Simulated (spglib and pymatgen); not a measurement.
## Ce$_{2}$(ReB$_{2}$)$_{3}$ in C2/c

```cif
data_B24Ce8Re12
_chemical_formula_sum 'Ce8 Re12 B24'
_space_group_name_H-M_alt 'C2/c'
_space_group_IT_number 15
_space_group_name_Hall '-C 2yc'
_cell_length_a 6.78293
_cell_length_b 10.57015
_cell_length_c 7.50345
_cell_angle_alpha 90.000
_cell_angle_beta 91.070
_cell_angle_gamma 90.000
loop_
_atom_site_label
_atom_site_type_symbol
_atom_site_symmetry_multiplicity
_atom_site_Wyckoff_symbol
_atom_site_fract_x
_atom_site_fract_y
_atom_site_fract_z
_atom_site_occupancy
Ce1 Ce 8 f 0.27278 0.17537 0.33121 1
Re1 Re 4 e 0.00000 0.41075 0.25000 1
Re2 Re 8 f 0.39806 0.40842 0.08696 1
B1 B 8 f 0.20033 0.04526 0.63524 1
B2 B 8 f 0.12833 0.28713 0.01838 1
B3 B 8 f 0.39698 0.04755 0.03583 1
```

Task: Do the factor-group analysis of the Γ-point phonons.

Result: Point group 2/m, 22 atoms in the primitive cell, 66 modes. Γ = 16Ag + 17Bg + 16Au + 17Bu. Acoustic: Au + 2Bu. IR active: 15Au + 15Bu. Raman active: 16Ag + 17Bg. Silent: none. (Labels as in phonopy's character tables, standard setting.)

The structure is the DFT-relaxed one (GGA, GGA+U or r2SCAN) of Materials Project entry mp-1190580. By spglib and pymatgen, symprec 0.01 Å.
